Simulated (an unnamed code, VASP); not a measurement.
# MgB in two plane-wave programs, part 2 of 2

Aim: how closely do two programs agree when they are given the same cell, functional and k mesh? The cell is invented: As first built, before any earlier steps moved the atoms: it takes the MgAl structure with some of its atoms replaced by other elements, volume scaled by an estimate. It may not be a known or stable phase. The cell comes out of the VASP series on this material, whose earlier steps may have relaxed, scaled or displaced it; both programs get it as it stands.

VASP 6.6.1 and the unnamed code.

So far. Step 2 (VASP: band structure, HSE03): The k-mesh is coarse for exact exchange; levels may shift by about 0.1 eV on a finer one.

### 3. The unnamed code: band structure, HSE03

Level of this step: the unnamed code beside VASP: Kohn-Sham DFT, plane waves, HSE03 (unnamed code).

The unnamed code runs on its default PAW (the set named soft_2) files.

The same cell, functional, mesh and smearing now go to the unnamed code, which takes its cutoff from its data sets.

input.yaml reads:

```yaml
crystal:
  lattice:
    - [2.8941936783, 0.0, 0.0]
    - [0.0, 2.8941936783, 0.0]
    - [0.0, 0.0, 2.8941936783]
  atoms:
    - { symbol: Mg, position: [0.5, 0.5, 0.5] }
    - { symbol: B, position: [0.0, 0.0, 0.0] }
hamiltonian:
  xc: { exchange: pbe, correlation: pbe, exx: { coeff: 0.25, omega: 0.3 } }
  pseudopotentials: { kind: paw }
kpoints:
  mp_grid: { grid: [5, 5, 5] }
  band_path:
    path:
      - [0.0, 0.0, 0.0]
      - [0.0, 0.27778, 0.0]
      - [0.0, 0.5, 0.0]
      - [0.33333, 0.5, 0.0]
      - [0.44444, 0.44444, 0.0]
      - [0.16667, 0.16667, 0.0]
      - [0.11111, 0.11111, 0.11111]
      - [0.38889, 0.38889, 0.38889]
      - [0.38889, 0.5, 0.38889]
      - [0.05556, 0.5, 0.05556]
      - [0.5, 0.5, 0.16667]
      - [0.5, 0.5, 0.5]
    npoints: 1
scf:
  occupations: { method: gaussian, width: 0.02 }
  n_extra_bands: 7
output:
  forces: true
  stress: true
  eigenvalues: true
```

On the command line:

```console
dft run input.yaml --threads 4 --pin off --max-ram 9216MiB --backend cpu --events-out ev --progress --plain --runs-dir out
```

Numbers of over 12 decimals in the logs are rounded to 6 here.

The log of the run:

```text
Warning: output.stress: scf.convergence.dr2_threshold = 1e-7 eV (the SCF's general default) is looser than the 2e-10 eV advised for a printed stress (1e-10 eV for each atom of the cell: 2). What an SCF threshold leaves in a stress goes as its square root, and in the free energy as the threshold itself, and one threshold admits the most on a small cell: [figures from the program's tests cut] Set scf.convergence.dr2_threshold to 2e-10 eV or tighter. The threshold is an SCF's pass mark: one that does not reach it within its budget of iterations ends unconverged, or closes short of it on a stop that the run arms, and scf.convergence.dr2_threshold's page says what that costs each kind of run
Warning: output.stress: scf.exx.energy_threshold = 1e-6 eV is looser than the 2e-8 eV advised for a stress under a hybrid functional (1e-8 eV for each atom of the cell: 2). Every SCF of the exchange loop can meet its threshold on dr2 while the loop round them stops early: no threshold on dr2 bounds what that leaves in the stress. Set scf.exx.energy_threshold to 2e-8 eV or tighter. The threshold is the loop's pass mark: a loop that does not reach it within its budget of cycles ends unconverged, and scf.exx.energy_threshold's page has the law
scf.n_extra_bands = 7 over 7 filled bands (N_el = 13.0): the run solves 14 bands
Engine: dft, x86_64-unknown-linux-gnu
Pseudopotentials: kind: paw
Pseudopotential: Mg, paw, valence charge 10, recommended cutoff 420 eV (normal), Mg.paw
Pseudopotential: B, paw, valence charge 3, recommended cutoff 420 eV (normal), B.paw
Functional definition: unnamed
  parameter a_1 = 0.25
  parameter omega_1 = 0.3/angstrom
  exchange = pbe_x + (-a_1)*pbe_x_sr(omega_1) + a_1*exact_x_sr(omega_1)
  correlation = pbe_c
Crystal: 2 atoms, lattice volume = 24.243 Å³
Basis set: ecut = 420 eV, 461 PW (Γ), exchange–correlation on 40×40×40 points (8 copies of the dense FFT grid, shifted against one another)
Bands: 14, of which v1, the nominal top of the filled ones, is band 7 counted from 1 (6 counted from 0)
Symmetry: 48 space group operations
Space group: Pm-3m (ITA 221), of the structure as read, at distance tolerance 2.9e-5 Å
k-points: 10 of 125
Non-local potential: Mg, projectors of the file, l = 0: 3, l = 1: 2, l = 2: 1
Non-local potential: B, projectors of the file, l = 0: 2, l = 1: 2, l = 2: 1
PAW form: soft (Blöchl's): semilocal exchange-correlation on the pseudo side does not see the compensation charge
PAW frozen core: Mg, regenerated for the run's functional, and the local potential with it (the file was generated under x = pbe(κ = 0.804, μ = 0.219515), c = pbe(β = 0.066725))
PAW frozen core: B, regenerated for the run's functional, and the local potential with it (the file was generated under x = pbe(κ = 0.804, μ = 0.219515), c = pbe(β = 0.066725))
PAW one-centre angular grid: Mg, 110 points (default); XC on 96 Gauss nodes
PAW one-centre angular grid: B, 110 points (default); XC on 64 Gauss nodes
Initial density: superposition of atomic densities (neutral atoms: chi_scale 0, normalization atom), corrected by the library's trained network
Initial wavefunctions: pseudopotential atomic-orbital guess
Functional: x = pbe(κ = 0.804, μ = 0.219515), c = pbe(β = 0.066725), warm-up for x = pbe(κ = 0.804, μ = 0.219515) + 0.25 (exact − pbe) at short range (hse, ω = 0.3 Å⁻¹), c = pbe(β = 0.066725)
SCF iter   1: F=—  HF=-2078.022022 eV  |F-HF|=—  |Δ(HF+E_count)|=         —  Δρ=1.71e-3  dr2=1.06e-3  ethr=1.77e-3  ⟨swp⟩=6.5  Hψ=635  notcnv=0
preconditioner: auto → none  [insulator: Δε(μ)=0.150 eV  Ē_g=14.549 eV  σ=0.020 eV  W_gap=0.71  n_scr=6 (ndim 8)  ℏωp=16.9 eV  f_vac=0.000  D(μ)=4.66/eV (n_scr^D=80)]
iter 2 solved again at ethr=1.98e-7 eV; its pass at ethr=8.19e-6 eV (dr2=2.57e-5 eV) is discarded
SCF iter   2: F=—  HF=-2078.021689 eV  |F-HF|=—  |Δ(HF+E_count)|=   3.33e-4  Δρ=3.46e-4  dr2=2.56e-5  ethr=1.98e-7  ⟨swp⟩=3.2  Hψ=549  notcnv=0
SCF iter   3: F=—  HF=-2078.021714 eV  |F-HF|=—  |Δ(HF+E_count)|=   2.50e-5  Δρ=1.27e-4  dr2=1.19e-6  ethr=1.97e-7  ⟨swp⟩=2.4  Hψ=211  notcnv=0
SCF iter   4: F=—  HF=-2078.021720 eV  |F-HF|=—  |Δ(HF+E_count)|=   6.32e-6  Δρ=7.10e-6  dr2=4.61e-9  ethr=9.12e-9  ⟨swp⟩=3.0  Hψ=241  notcnv=0
SCF iter   5: F=—  HF=-2078.021720 eV  |F-HF|=—  |Δ(HF+E_count)|=   8.23e-9  Δρ=3.45e-6  dr2=1.16e-9  ethr=3.55e-11  ⟨swp⟩=4.0  Hψ=296  notcnv=0
SCF iter   6: F=-2078.021720 eV  HF=-2078.021720 eV  |F-HF|=3.61e-10  |Δ(HF+E_count)|=  3.06e-10  Δρ=1.70e-6  dr2=2.71e-10  ethr=8.92e-12  ⟨swp⟩=2.0  Hψ=205  notcnv=0
SCF 1 converged in 6 iterations: F = -2078.021720 eV  dr2 = 2.71e-10
  greatest PAW one-centre occupation: 1.000 electrons in one spin orbital (limit 2), on the Mg atom at site 0 (counted from 0), in its partial waves of l = 0
Initial density: handed on by an earlier stage of this run
Initial wavefunctions: those handed on with the density
Functional: x = pbe(κ = 0.804, μ = 0.219515) + 0.25 (exact − pbe) at short range (hse, ω = 0.3 Å⁻¹), c = pbe(β = 0.066725)
Exchange kernel: α = 0.2500, screened, ω = 0.3000 Å⁻¹, Wigner–Seitz truncation, v(0) = 502.1719 eV·Å³, q-mesh 5×5×5, nearest image of the exchange supercell L = 14.47 Å, pair-density grid 15×15×15, without the augmentation charges, whose exchange is taken in its separable form by FFT convolution over the k-point mesh (sized by the pseudopotential files, 20×20×20 at the most), smooth part of the exact exchange by density-matrix convolution
Frozen-core exchange: fock
iter 1 solved again at ethr=5.25e-5 eV; its pass at ethr=1.00e-1 eV (dr2=6.83e-3 eV) is discarded
SCF iter   1: F=—  HF=-2078.206204 eV  |F-HF|=—  |Δ(HF+E_count)|=         —  Δρ=6.00e-3  dr2=7.20e-3  ethr=5.25e-5  ⟨swp⟩=3.9  Hψ=642  notcnv=0
preconditioner: auto → none  [insulator: Δε(μ)=0.216 eV  Ē_g=15.846 eV  σ=0.020 eV  W_gap=0.71  n_scr=6 (ndim 8)  ℏωp=16.9 eV  f_vac=0.000  D(μ)=4.66/eV (n_scr^D=80)]
SCF iter   2: F=—  HF=-2078.203098 eV  |F-HF|=—  |Δ(HF+E_count)|=   3.11e-3  Δρ=2.01e-3  dr2=6.34e-4  ethr=5.25e-5  ⟨swp⟩=2.8  Hψ=294  notcnv=0
SCF iter   3: F=—  HF=-2078.202925 eV  |F-HF|=—  |Δ(HF+E_count)|=   1.73e-4  Δρ=4.45e-4  dr2=7.87e-5  ethr=4.79e-6  ⟨swp⟩=3.0  Hψ=332  notcnv=0
SCF iter   4: F=—  HF=-2078.202888 eV  |F-HF|=—  |Δ(HF+E_count)|=   3.67e-5  Δρ=1.64e-4  dr2=5.53e-6  ethr=5.96e-7  ⟨swp⟩=2.6  Hψ=232  notcnv=0
SCF iter   5: F=-2078.202886 eV  HF=-2078.202886 eV  |F-HF|=3.37e-8  |Δ(HF+E_count)|=   2.29e-6  Δρ=4.15e-5  dr2=3.78e-7  ethr=4.23e-8  ⟨swp⟩=2.5  Hψ=214  notcnv=0
SCF 2 stopped early in 5 iterations: F = -2078.202886 eV  dr2 = 3.78e-7
hybrid outer 1: dexx = +1.222e-3 eV, tail = 1.63e-5 eV
Exchange kernel: α = 0.2500, screened, ω = 0.3000 Å⁻¹, Wigner–Seitz truncation, v(0) = 502.1719 eV·Å³, q-mesh 5×5×5, nearest image of the exchange supercell L = 14.47 Å, pair-density grid 15×15×15, without the augmentation charges, whose exchange is taken in its separable form by FFT convolution over the k-point mesh (sized by the pseudopotential files, 20×20×20 at the most), smooth part of the exact exchange by density-matrix convolution
Frozen-core exchange: fock
SCF iter   1: F=—  HF=-2078.202823 eV  |F-HF|=—  |Δ(HF+E_count)|=         —  Δρ=2.52e-5  dr2=9.03e-8  ethr=6.26e-7  ⟨swp⟩=3.2  Hψ=323  notcnv=0
preconditioner: auto → none  [insulator: Δε(μ)=0.214 eV  Ē_g=15.862 eV  σ=0.020 eV  W_gap=0.71  n_scr=6 (ndim 8)  ℏωp=16.9 eV  f_vac=0.000  D(μ)=4.66/eV (n_scr^D=80)]
SCF iter   2: F=—  HF=-2078.202823 eV  |F-HF|=—  |Δ(HF+E_count)|=   6.47e-8  Δρ=9.12e-6  dr2=1.17e-8  ethr=6.48e-10  ⟨swp⟩=4.0  Hψ=306  notcnv=0
SCF iter   3: F=-2078.202823 eV  HF=-2078.202823 eV  |F-HF|=5.58e-10  |Δ(HF+E_count)|=   5.02e-9  Δρ=2.06e-6  dr2=5.73e-10  ethr=8.97e-11  ⟨swp⟩=3.2  Hψ=287  notcnv=0  defer=1
SCF 3 converged in 3 iterations: F = -2078.202823 eV  dr2 = 5.73e-10
  Residual-converged pass: ⟨swp⟩=2.2  Hψ=194  notcnv=0  max |occ|·‖R‖ = 2.2e-6 eV (tolerance 2.4e-6 eV)  dr2=5.74e-10  dr2_onsite=5.71e-10  max |Δocc| = 0.0e0
hybrid outer 2: dexx = +5.586e-8 eV, tail = 6.30e-9 eV, Δε = 5.86e-4 eV (about 2.41e-5 eV left of the loop's levels)
NSCF: frozen V_eff on 12 k-points
hybrid SCF converged: 2 outer / 8 inner (+6 warm-up), last move |dexx| = 5.59e-8 eV, tail = 6.30e-9 eV
Stability not checked: this state was not tested for a lower state beside it, because the functional holds exact exchange (a hybrid, or Hartree-Fock), whose exchange loop this test does not read (fock_operator; see scf.lower_state_search)
Free energy (F): -2078.202823 eV
Frozen-core exchange: fock
Harris-Foulkes:  -2078.202823 eV  (|F-HF|=5.58e-10)
Internal energy: -2078.201891 eV  (E = F + TS)
E sigma→0 (E₀):  -2078.202357 eV
Entropy (-TS):   -0.000932 eV (-0.466 meV/atom)
Fermi energy:    8.455197 eV
--- Per-component energies (eV) ---
  E_band       = -348.051276
  E_kinetic    = 118.074175
  E_local      = -1534.094990  (includes V_loc(G=0)·N_el)
  E_nonlocal   = 107.547810
  E_hartree    = 549.037871
  E_xc         = -50.299530
  E_vxc        = -61.190633  (∫ρ·V_xc dr)
  E_exx        = -53.588867  (= α·E_x^exact, valence–valence)
  E_paw        = -325.780716  (= ΣΔE_a)
  E_vpaw       = 30.714616  (= ΣTr[D̂ρ^β])
  E_aug_tail   = -0.000003  (compensation charges beyond the density's cutoff)
  E_ewald      = -889.050401
  E_core_change = -0.047239  (= ΣΔE_core)
  E_smearing   = -0.000932  (= −TS)
  E_closure    = -0.000000  (closes the sum)
  Σ components = -2078.202823   (vs F -2078.202823, Δ=-4.55e-13)
--- Forces (eV/Å), atoms counted from 1 ---
  atom   1  Mg     0.00000000     0.00000000     0.00000000
  atom   2  B     -0.00000000    -0.00000000     0.00000000
  max |Σ_I F_I| component: 2.09e-29 eV/Å
--- Stress (GPa, compression-positive) ---
       -0.389598      -0.000000       0.000000
       -0.000000      -0.389598       0.000000
        0.000000       0.000000      -0.389598
  P = ⅓ Tr σ = -0.3896 GPa (-3.896 kbar)
--- Band table (eV; the first three rows and the last of 10) ---
  k-point 0: bands = [... 3 lower, -36.9248, -3.8021, 11.2901, 11.2901, 11.2901, 15.8068, 15.8068, 18.1249, ... 3 higher]
  k-point 1: bands = [... 3 lower, -36.9232, -3.1008, 7.4872, 11.6871, 11.6871, 16.5591, 17.8917, 20.3222, ... 3 higher]
  k-point 2: bands = [... 3 lower, -36.9205, -1.1490, 3.0783, 12.4767, 12.4767, 18.7629, 19.3079, 21.4411, ... 3 higher]
  k-point 9: bands = [... 3 lower, -36.9600, 3.6807, 6.8876, 6.8876, 8.1762, 13.7171, 13.7171, 13.8114, ... 3 higher]
```

The job ended after 16 s (4 threads of AMD EPYC 7R43, shared host; peak memory 0.57 GiB).

### 4. Differences

Known differences besides the PAW data sets themselves: exact exchange at q = 0 is treated differently, which shows on coarse meshes; VASP keeps PBE cores, the unnamed code makes them for the functional; the data sets hold 13 valence electrons in the unnamed code (default PAW (the set named soft_2) files) and 5 in VASP; VASP takes a coarser grid for exact exchange (PRECFOCK = Fast). Total energies have different zeros and are not compared.

Levels from 3 eV below to 2 eV above the Fermi level differ by 5 meV r.m.s. and 8 meV at most; each VASP level is matched to the nearest of the unnamed code, which flatters the figure a little.

### 5. Results

```yaml
r_m_s_difference_of_levels_near_the_fermi_level_band_structure_hse03: 5.4 meV
```

In words: The r.m.s. difference of levels near the Fermi level is 5.4 meV (band structure, HSE03), within the 80 meV picked in this series as the mark of a large difference. How closely two codes agree says nothing of how well the functional describes the real material.

[Lines on the potential files, build, host, timing and source positions are cut from VASP's logs without a mark.]

[Logs are printed without paths, hosts, clocks, repeated set-up lines and the standing remarks that a program may print on its own settings, such as how far it seeks lower states.]

[Hosts, paths, dates, database ids (printed as entryN), source tags and the programs' standing remarks are cut or masked in the printed files.]
